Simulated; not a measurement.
## The stack of Hf2NOF MXene under 2H-MoS2, shifted by two thirds of the diagonal between two gates

Aim: screening and gap of the neutral stack of Hf2NOF MXene under 2H-MoS2, shifted by two thirds of the diagonal between oppositely charged gates.

Main program and level: unnamed code; plane-wave DFT, PBE-D3(BJ), built-in PAW.

## Step 1: The structure

The cell holds 8 atoms: 1 F, 2 Hf, 1 N, 1 O, 2 S and 1 Mo. Cell: a = 3.199 Å, b = 3.199 Å, c = 53.167 Å, α = 90.0°, β = 90.0°, γ = 120.0°. Regions: layer 1: Hf2NOF MXene, 5 atoms (1 F, 2 Hf, 1 N and 1 O); layer 2: 2H-MoS2, 3 atoms (2 S and 1 Mo). Vacuum lies along c.

## Step 2: Relaxation

The starting cell is a guess, so the in-plane lattice and the atoms are relaxed first, with the slab cut off from its images along the normal.

input.yaml reads:

```yaml
crystal:
  lattice:
    - [3.19875, 0.0, 0.0]
    - [-1.599375, 2.7701987604, 0.0]
    - [0.0, 0.0, 53.1669388402]
  atoms:
    - { symbol: F, position: [0.3333333333, 0.6666666667, 0.3959227381] }
    - { symbol: Hf, position: [0.6666666667, 0.3333333333, 0.4160950486] }
    - { symbol: "N", position: [0.0, 0.0, 0.4399734175] }
    - { symbol: Hf, position: [0.3333333333, 0.6666666667, 0.4638517864] }
    - { symbol: O, position: [0.6666666667, 0.3333333333, 0.487226492] }
    - { symbol: S, position: [0.0, 0.0, 0.5427121013] }
    - { symbol: Mo, position: [0.6666666667, 0.3333333333, 0.5733946817] }
    - { symbol: S, position: [0.0, 0.0, 0.6040772619] }
  periodic: [true, true, false]
kpoints:
  mp_grid: { grid: [12, 12, 1] }
hamiltonian:
  xc: pbe
  dispersion: d3bj
scf:
  occupations: { method: fermi_dirac, width: 0.05 }
  convergence: { dr2_threshold: 1.0e-09 }
relax:
  f_tol: 0.004
  max_steps: 90
  cell: {}
output:
  write_potential: true
  write_density: true
  volumetric_format: npy
```

Run with:

```bash
$ dft run input.yaml --threads 4 --pin off --max-ram 6144MiB --backend cpu --events-out ev --progress --plain --runs-dir out
```

Numbers of over 12 decimals in the logs are rounded to 6 here.

Output:

```text
Warning: relax.cell: scf.convergence.dr2_threshold = 1e-9 eV is looser than the 1.80254916171e-10 eV advised for a relaxation that steers and ends on the stress (1e-10 eV for each atom of the cell: 8, times the square of relax.cell.stress_2d_tol = 0.05 N/m over 21.1 Å (the atoms' height at the walk's start and 5 Å past either face), 2.373e-2 GPa, over a crystal's default 0.05). What an SCF threshold leaves in a stress goes as its square root, and in the free energy as the threshold itself, and one threshold admits the most on a small cell: [figures from the program's tests cut] Set scf.convergence.dr2_threshold to 1.80254916171e-10 eV or tighter. [rest of the remark cut]
Engine: dft, aarch64-unknown-linux-gnu
Pseudopotentials: kind: paw
Pseudopotential: F, paw, valence charge 7, recommended cutoff 420 eV (normal), F.paw
Pseudopotential: Hf, paw, valence charge 26, recommended cutoff 420 eV (normal), Hf.paw
Pseudopotential: N, paw, valence charge 5, recommended cutoff 420 eV (normal), N.paw
Pseudopotential: O, paw, valence charge 6, recommended cutoff 420 eV (normal), O.paw
Pseudopotential: S, paw, valence charge 6, recommended cutoff 420 eV (normal), S.paw
Pseudopotential: Mo, paw, valence charge 14, recommended cutoff 420 eV (normal), Mo.paw
Functional definition: PBE
  parameter kappa = 0.804
  parameter beta = 0.066725
  exchange = pbe_x(kappa = kappa, mu = beta*pi^2/3)
  correlation = pbe_c(beta = beta)
Crystal: 8 atoms, lattice volume = 471.121 Å³
Basis set: ecut = 420 eV, 9297 PW (Γ), exchange–correlation on 48×48×720 points (8 copies of the dense FFT grid, shifted against one another)
Bands: 58, of which v1, the nominal top of the filled ones, is band 48 counted from 1 (47 counted from 0)
Symmetry: 6 space group operations
Space group: P3m1 (ITA 156), of the structure as read, at distance tolerance 7.8e-5 Å
k-points: 19 of 144 (time reversal used)
Non-local potential: F, projectors of the file, l = 0: 2, l = 1: 2, l = 2: 1
Non-local potential: Hf, projectors of the file, l = 0: 3, l = 1: 2, l = 2: 2, l = 3: 3
Non-local potential: N, projectors of the file, l = 0: 2, l = 1: 2, l = 2: 1
Non-local potential: O, projectors of the file, l = 0: 2, l = 1: 2, l = 2: 1
Non-local potential: S, projectors of the file, l = 0: 2, l = 1: 2, l = 2: 2
Non-local potential: Mo, projectors of the file, l = 0: 3, l = 1: 2, l = 2: 2, l = 3: 1
PAW form: soft (Blöchl's): semilocal exchange-correlation on the pseudo side does not see the compensation charge
PAW one-centre angular grid: F, 110 points (default); XC on 64 Gauss nodes
PAW one-centre angular grid: Hf, 590 points (default); XC on 64 Gauss nodes
PAW one-centre angular grid: N, 110 points (default); XC on 64 Gauss nodes
PAW one-centre angular grid: O, 110 points (default); XC on 64 Gauss nodes
PAW one-centre angular grid: S, 110 points (default); XC on 64 Gauss nodes
PAW one-centre angular grid: Mo, 590 points (default); XC on 64 Gauss nodes
Initial density: superposition of atomic densities (neutral atoms: chi_scale 0, normalization atom), corrected by the library's trained network
Initial wavefunctions: pseudopotential atomic-orbital guess
Functional: x = pbe(κ = 0.804, μ = 0.219515), c = pbe(β = 0.066725)
SCF iter   1: F=—  HF=-39973.098277 eV  |F-HF|=—  |Δ(HF+E_count)|=         —  Δρ=4.14e-3  dr2=3.87e-1  ethr=1.77e-3  ⟨swp⟩=13.1  Hψ=7052  notcnv=0  defer=9
preconditioner: auto → LDOS  [insulator: Δε(μ)=0.187 eV  Ē_g=12.208 eV  σ=0.050 eV  W_gap=0.67  n_scr=34 (ndim 8)  ℏωp=14.5 eV  f_vac=0.735  D(μ)=1.16/eV (n_scr^D=10)  ε∞_Penn≈2.4  β→1.0]
SCF iter   2: F=—  HF=-39976.265904 eV  |F-HF|=—  |Δ(HF+E_count)|=    3.17e0  Δρ=3.11e-2  dr2=4.10e2  ethr=4.03e-4  ⟨swp⟩=5.9  Hψ=3088  notcnv=0  defer=63  recentre
SCF iter   3: F=—  HF=-39973.091151 eV  |F-HF|=—  |Δ(HF+E_count)|=    3.17e0  Δρ=3.24e-3  dr2=2.80e-1  ethr=4.03e-4  ⟨swp⟩=4.9  Hψ=2844  notcnv=0  defer=27
SCF iter   4: F=—  HF=-39973.084590 eV  |F-HF|=—  |Δ(HF+E_count)|=   6.56e-3  Δρ=2.95e-3  dr2=2.16e-1  ethr=2.92e-4  ⟨swp⟩=1.5  Hψ=1425  notcnv=0  defer=31
SCF iter   5: F=—  HF=-39973.080528 eV  |F-HF|=—  |Δ(HF+E_count)|=   4.06e-3  Δρ=2.19e-3  dr2=2.47e-1  ethr=2.25e-4  ⟨swp⟩=3.1  Hψ=1513  notcnv=0  defer=37
SCF iter   6: F=—  HF=-39973.065932 eV  |F-HF|=—  |Δ(HF+E_count)|=   1.46e-2  Δρ=8.82e-4  dr2=3.87e-2  ethr=2.25e-4  ⟨swp⟩=3.9  Hψ=1643  notcnv=0  defer=59
SCF iter   7: F=—  HF=-39973.065540 eV  |F-HF|=—  |Δ(HF+E_count)|=   3.92e-4  Δρ=3.85e-4  dr2=6.79e-3  ethr=4.03e-5  ⟨swp⟩=2.6  Hψ=1578  notcnv=0  defer=59
SCF iter   8: F=—  HF=-39973.065485 eV  |F-HF|=—  |Δ(HF+E_count)|=   5.54e-5  Δρ=3.09e-4  dr2=2.61e-3  ethr=7.08e-6  ⟨swp⟩=3.0  Hψ=1814  notcnv=0  defer=59
SCF iter   9: F=—  HF=-39973.065387 eV  |F-HF|=—  |Δ(HF+E_count)|=   9.77e-5  Δρ=8.57e-5  dr2=8.10e-4  ethr=2.72e-6  ⟨swp⟩=2.5  Hψ=1379  notcnv=0  defer=59
SCF iter  10: F=—  HF=-39973.065401 eV  |F-HF|=—  |Δ(HF+E_count)|=   1.39e-5  Δρ=7.72e-5  dr2=1.28e-3  ethr=8.44e-7  ⟨swp⟩=2.5  Hψ=1678  notcnv=0  defer=59
SCF iter  11: F=—  HF=-39973.065392 eV  |F-HF|=—  |Δ(HF+E_count)|=   9.37e-6  Δρ=6.52e-5  dr2=1.08e-3  ethr=8.44e-7  ⟨swp⟩=1.5  Hψ=1141  notcnv=0  defer=59
SCF iter  12: F=—  HF=-39973.065365 eV  |F-HF|=—  |Δ(HF+E_count)|=   2.65e-5  Δρ=7.47e-5  dr2=3.78e-5  ethr=8.44e-7  ⟨swp⟩=1.3  Hψ=1118  notcnv=0  defer=59
SCF iter  13: F=—  HF=-39973.065295 eV  |F-HF|=—  |Δ(HF+E_count)|=   6.98e-5  Δρ=3.33e-5  dr2=6.35e-6  ethr=3.94e-8  ⟨swp⟩=2.8  Hψ=1900  notcnv=0  defer=59
SCF iter  14: F=—  HF=-39973.065129 eV  |F-HF|=—  |Δ(HF+E_count)|=   1.67e-4  Δρ=5.10e-5  dr2=2.71e-5  ethr=6.62e-9  ⟨swp⟩=3.3  Hψ=2607  notcnv=0  defer=59  recentre
SCF iter  15: F=—  HF=-39973.065125 eV  |F-HF|=—  |Δ(HF+E_count)|=   3.77e-6  Δρ=1.00e-5  dr2=1.55e-6  ethr=6.62e-9  ⟨swp⟩=3.0  Hψ=2421  notcnv=0  defer=59
SCF iter  16: F=—  HF=-39973.065125 eV  |F-HF|=—  |Δ(HF+E_count)|=   9.84e-8  Δρ=4.66e-6  dr2=1.24e-7  ethr=1.62e-9  ⟨swp⟩=2.9  Hψ=1642  notcnv=0  defer=59
SCF iter  17: F=—  HF=-39973.065125 eV  |F-HF|=—  |Δ(HF+E_count)|=   4.70e-8  Δρ=2.71e-6  dr2=3.48e-8  ethr=1.29e-10  ⟨swp⟩=3.2  Hψ=2549  notcnv=0  defer=59
SCF iter  18: F=—  HF=-39973.065125 eV  |F-HF|=—  |Δ(HF+E_count)|=   2.56e-9  Δρ=1.47e-6  dr2=9.52e-9  ethr=3.63e-11  ⟨swp⟩=2.8  Hψ=1960  notcnv=0  defer=59
SCF iter  19: F=—  HF=-39973.065125 eV  |F-HF|=—  |Δ(HF+E_count)|=   9.31e-9  Δρ=3.20e-7  dr2=1.02e-9  ethr=9.92e-12  ⟨swp⟩=3.1  Hψ=2494  notcnv=0  defer=59
[...]
relax step   7: F+E_penalty+E_count = -39974.13136817 eV  Δ(F+E_penalty+E_count) = -2.177e-5 eV  max|allowed force component| = 2.270e-2 eV/Å  Δτ_max = 0.0037 Å  P = -0.078 N/m  Ω = 463.932 Å³  energy of the carried Pulay correction = +3.787e-3 eV  fix = [c, alpha, beta]  reactions: c -0.000 N/m  (10 SCF iters, accepted)
relax step   8: F+E_penalty+E_count = -39974.13147258 eV  Δ(F+E_penalty+E_count) = -1.044e-4 eV  max|allowed force component| = 9.081e-3 eV/Å  Δτ_max = 0.0014 Å  P = +0.059 N/m  Ω = 463.779 Å³  energy of the carried Pulay correction = +3.868e-3 eV  fix = [c, alpha, beta]  reactions: c +0.000 N/m  (8 SCF iters, accepted)
relax step   9: F+E_penalty+E_count = -39974.13143186 eV  Δ(F+E_penalty+E_count) = +4.072e-5 eV  max|allowed force component| = 1.025e-4 eV/Å  Δτ_max = 0.0003 Å  P = +0.001 N/m  Ω = 463.867 Å³  energy of the carried Pulay correction = +3.822e-3 eV  fix = [c, alpha, beta]  reactions: c +0.000 N/m  (7 SCF iters, accepted)
relax step  10: F+E_penalty+E_count = -39974.12804650 eV  Δ(F+E_penalty+E_count) = +3.385e-3 eV  max|allowed force component| = 9.628e-4 eV/Å  Δτ_max = 0.0000 Å  P = -0.081 N/m  Ω = 463.867 Å³  fix = [c, alpha, beta]  reactions: c -0.000 N/m  stress off target by 8.07e-2 N/m on what of the cell is left free  SCF on the basis re-selected at this cell (its energy is not comparable with the rows above)  (9 SCF iters)
relax step  11: F+E_penalty+E_count = -39974.12814764 eV  Δ(F+E_penalty+E_count) = -1.011e-4 eV  max|allowed force component| = 3.232e-4 eV/Å  Δτ_max = 0.0008 Å  P = -0.003 N/m  Ω = 463.692 Å³  energy of the carried Pulay correction = +9.220e-5 eV  fix = [c, alpha, beta]  reactions: c -0.000 N/m  (7 SCF iters, accepted)
iter 1 solved again at ethr=2.58e-7 eV; its pass at ethr=3.10e-3 eV (dr2=2.47e-4 eV) is discarded
SCF iter   1: F=—  HF=-39974.128171 eV  |F-HF|=—  |Δ(HF+E_count)|=         —  Δρ=2.73e-6  dr2=1.81e-8  ethr=2.58e-7  ⟨swp⟩=6.7  Hψ=12883  notcnv=0
eigensolver tolerance schedule: the retry pair's looser diagonalisation over-reported the residual by 13634.69 of it (diagonalisation noise at an unbounded share of the residual, at the tolerance the schedule requests for it); recorded, not acted on — ethr = c·dr2/N_el stays at c = 1.0e-1
SCF iter   2: F=—  HF=-39974.128009 eV  |F-HF|=—  |Δ(HF+E_count)|=   1.62e-4  Δρ=4.04e-6  dr2=2.65e-7  ethr=1.89e-11  ⟨swp⟩=7.4  Hψ=5512  notcnv=0
SCF iter   3: F=—  HF=-39974.128009 eV  |F-HF|=—  |Δ(HF+E_count)|=   2.47e-8  Δρ=2.97e-6  dr2=1.03e-7  ethr=1.89e-11  ⟨swp⟩=4.0  Hψ=2479  notcnv=0
SCF iter   4: F=—  HF=-39974.128009 eV  |F-HF|=—  |Δ(HF+E_count)|=   1.20e-8  Δρ=1.05e-6  dr2=1.54e-8  ethr=1.89e-11  ⟨swp⟩=3.8  Hψ=2512  notcnv=0
SCF iter   5: F=—  HF=-39974.128009 eV  |F-HF|=—  |Δ(HF+E_count)|=   1.24e-9  Δρ=7.61e-7  dr2=5.75e-9  ethr=1.61e-11  ⟨swp⟩=3.0  Hψ=1505  notcnv=0
SCF iter   6: F=—  HF=-39974.128009 eV  |F-HF|=—  |Δ(HF+E_count)|=  3.42e-10  Δρ=4.24e-7  dr2=1.02e-9  ethr=5.99e-12  ⟨swp⟩=2.6  Hψ=1435  notcnv=0
SCF iter   7: F=-39974.128009 eV  HF=-39974.128009 eV  |F-HF|=5.24e-10  |Δ(HF+E_count)|=  5.89e-10  Δρ=9.81e-8  dr2=3.59e-11  ethr=1.04e-12  ⟨swp⟩=16.7  Hψ=10356  notcnv=0
SCF 12 converged in 7 iterations: F = -39974.128009 eV  dr2 = 3.59e-11
relax step  12: F+E_penalty+E_count = -39974.12800925 eV  Δ(F+E_penalty+E_count) = +1.384e-4 eV  max|allowed force component| = 3.066e-4 eV/Å  Δτ_max = 0.0000 Å  P = -0.005 N/m  Ω = 463.692 Å³  fix = [c, alpha, beta]  reactions: c -0.000 N/m  stress off target by 4.67e-3 N/m on what of the cell is left free  SCF on the basis re-selected at this cell (its energy is not comparable with the rows above)  (7 SCF iters)
basis re-selected at this cell: Δ(F+E_penalty+E_count) = +1.384e-4 eV, ΔP = -0.001 N/m vs the last step (what re-selecting the basis moved, of the pressure what is left beyond the Pulay correction that the steps carried, after the strain that the cell walked since its last selection, with what the two solves' SCF thresholds leave and, on support functions, any second-order correction that the steps lacked; it is no m [...]
WARN: The output density's exchange-correlation potential varies sharply where the density is thin. Do not read a vacuum level from v_tot or v_xc, or from such a field of the output density. On a cell that repeats whose density bears no net charge and no dipole along the vacuum's axis use v_es (v_loc + v_h of the components); under efield.dipole_correction with no amplitude use v_es + v_field, which holds any externa [...]
SCF converged after 7 iterations
Free energy (F): -39974.128009 eV
Harris-Foulkes:  -39974.128009 eV  (|F-HF|=5.24e-10)
Internal energy: -39974.121791 eV  (E = F + TS)
E sigma→0 (E₀):  -39974.124900 eV
Entropy (-TS):   -0.006218 eV (-0.777 meV/atom)
Fermi energy:    -4.370484 eV
--- Per-component energies (eV) ---
  E_band       = -2094.796091
  E_kinetic    = 2018.873864
  E_local      = -925338.255554  (includes V_loc(G=0)·N_el)
  E_nonlocal   = -2121.732731
  E_hartree    = 460991.863062
  E_xc         = -1193.717572
  E_vxc        = -1212.551992  (∫ρ·V_xc dr)
  E_paw        = -18741.475814  (= ΣΔE_a)
  E_vpaw       = 2575.141655  (= ΣTr[D̂ρ^β])
  E_aug_tail   = 0.004655  (compensation charges beyond the density's cutoff)
  E_ewald      = 444412.520593
  E_disp       = -2.202294  (pairwise vdW)
  E_smearing   = -0.006218  (= −TS)
  E_closure    = -0.000000  (closes the sum)
  Σ components = -39974.128009   (vs F -39974.128009, Δ=0.00e0)
--- Forces (eV/Å), atoms counted from 1 ---
  atom   1  F      0.00000000     0.00000000    -0.00024210
  atom   2  Hf     0.00000000    -0.00000000    -0.00012393
  atom   3  N      0.00000000     0.00000000    -0.00014650
  atom   4  Hf     0.00000000    -0.00000000     0.00009814
  atom   5  O      0.00000000    -0.00000000     0.00030622
  atom   6  S      0.00000000    -0.00000000    -0.00006462
  atom   7  Mo     0.00000000    -0.00000000     0.00004566
  atom   8  S      0.00000000    -0.00000000     0.00012439
  max |Σ_I F_I| component: 2.73e-6 eV/Å
--- 2D stress c σ (N/m, compression-positive) ---
       -0.004672      -0.000000      -0.000000
       -0.000000      -0.004672      -0.000000
       -0.000000      -0.000000      -0.000000
  P = ½ c Tr σ = -0.0047 N/m
--- Band table (eV; the first three rows and the last of 19) ---
  k-point 0: bands = [... 44 lower, -6.7053, -6.7053, -5.1703, -4.1149, -3.9052, -3.9052, -3.4559, -2.4148, ... 6 higher]
  k-point 1: bands = [... 44 lower, -6.8701, -6.3248, -5.2255, -4.3754, -3.8890, -3.7601, -3.2047, -2.5451, ... 6 higher]
  k-point 2: bands = [... 44 lower, -7.2576, -6.2433, -5.4799, -4.9111, -3.8580, -3.3186, -2.8660, -2.7436, ... 6 higher]
  k-point 18: bands = [... 44 lower, -8.0068, -7.3522, -5.2167, -3.8590, -3.6475, -3.5102, -2.6748, -2.1816, ... 6 higher]
  the weakly bound empty levels are not read free of the cell's end (no_gap_told)
--- Relaxed structure (10 steps of the walk, 10 accepted, 2 SCFs on fresh bases) ---
  F+E_penalty+E_count = -39974.12800925 eV   max|allowed force component| = 3.066e-4 eV/Å   (the final SCF, on the basis selected at the relaxed cell)
  cell:  # Å, volume = 463.6922 Å³
    - [3.173429, -9.370764295943103e-19, 0]
    - [-1.586714, 2.748270, 0]
    - [0, 0, 53.1669388402]
  atoms:
    - { symbol: F, position: [0.333333, 0.666667, 0.393912] }
    - { symbol: Hf, position: [0.666667, 0.333333, 0.420215] }
    - { symbol: N, position: [-2.0025626686965513e-17, -1.8503717076816693e-17, 0.444080] }
    - { symbol: Hf, position: [0.333333, 0.666667, 0.468525] }
    - { symbol: O, position: [0.666667, 0.333333, 0.487531] }
    - { symbol: S, position: [-2.4002036787127322e-17, -1.8503717076816647e-17, 0.540354] }
    - { symbol: Mo, position: [0.666667, 0.333333, 0.569642] }
    - { symbol: S, position: [-2.5677276102067622e-17, -1.850371707681665e-17, 0.598995] }
```

Wall time 4.2 min (4 threads of Arm Neoverse V1, shared host); peak memory 1.2 GiB.

This run has no spin polarisation, although Mo can carry a moment.

Relaxation path:

```
step  energy less that of the first step (eV)  largest force component (eV/Å)  volume (Å³)
   1                                   0.0000                          3.5506       471.12
   2                                  -0.9051                          1.5817       472.15
   3                                  -1.0555                          0.4232       461.89
   4                                  -1.0652                          0.0635       464.69
   5                                  -1.0659                          0.0356       464.25
   6                                  -1.0662                          0.0380       463.90
   7                                  -1.0662                          0.0227       463.93
   8                                  -1.0663                          0.0091       463.78
   9                                  -1.0663                          0.0001       463.87
 10*                                  -1.0629                          0.0010       463.87
  11                                  -1.0630                          0.0003       463.69
 12*                                  -1.0629                          0.0003       463.69
```

Relaxation steps marked * repeat the geometry before them on a plane-wave basis chosen anew for their cell, so energy and pressure can jump there.

Forces are held to the 6 operations that the run works with; a distortion that breaks them can't arise in this run.

| cell as run | before | after | change |
| --- | --- | --- | --- |
| a (Å) | 3.199 | 3.173 | -0.8 % |
| b (Å) | 3.199 | 3.173 | -0.8 % |

The atoms that moved most (Å, along periodic axes as changes of fractional coordinates times the final cell, across vacuum about the mean position):

| atom | dx | dy | dz | length |
| --- | --- | --- | --- | --- |
| S8 | 0.000 | 0.000 | -0.270 | 0.270 |
| Hf4 | 0.000 | 0.000 | 0.248 | 0.248 |
| Hf2 | 0.000 | 0.000 | 0.219 | 0.219 |
| N3 | 0.000 | 0.000 | 0.218 | 0.218 |
| Mo7 | 0.000 | 0.000 | -0.200 | 0.200 |
| S6 | 0.000 | 0.000 | -0.125 | 0.125 |
| F1 | 0.000 | 0.000 | -0.107 | 0.107 |
| O5 | 0.000 | 0.000 | 0.016 | 0.016 |

Final coordinates:

```cif
data_structure
_symmetry_space_group_name_H-M 'P 1'
_symmetry_Int_Tables_number 1
_cell_length_a 3.1734
_cell_length_b 3.1734
_cell_length_c 53.1669
_cell_angle_alpha 90.000
_cell_angle_beta 90.000
_cell_angle_gamma 120.000
_cell_volume 463.69
loop_
_atom_site_label
_atom_site_type_symbol
_atom_site_fract_x
_atom_site_fract_y
_atom_site_fract_z
_atom_site_occupancy
F1 F 0.33333 0.66667 0.39391 1
Hf2 Hf 0.66667 0.33333 0.42021 1
N3 N 0.00000 0.00000 0.44408 1
Hf4 Hf 0.33333 0.66667 0.46852 1
O5 O 0.66667 0.33333 0.48753 1
S6 S 0.00000 0.00000 0.54035 1
Mo7 Mo 0.66667 0.33333 0.56964 1
S8 S 0.00000 0.00000 0.59900 1
```

This step gave:

- energy at zero smearing: -39974.1249 eV

The lattice constant a goes from 3.199 to 3.173 Å.

(Part 1 of 3 ends here.)

[Logs are printed without paths, hosts, clocks, repeated set-up lines and the standing remarks that a program may print on its own settings, such as how far it seeks lower states.]

[Hosts, paths, dates, database ids (printed as entryN), source tags and the programs' standing remarks are cut or masked in the printed files.]

[Maps of the electrostatic potential energy from the program leave out the sawtooth potential of an applied field or a dipole correction, so their vacuum need not be flat; planar profiles and work functions include it.]
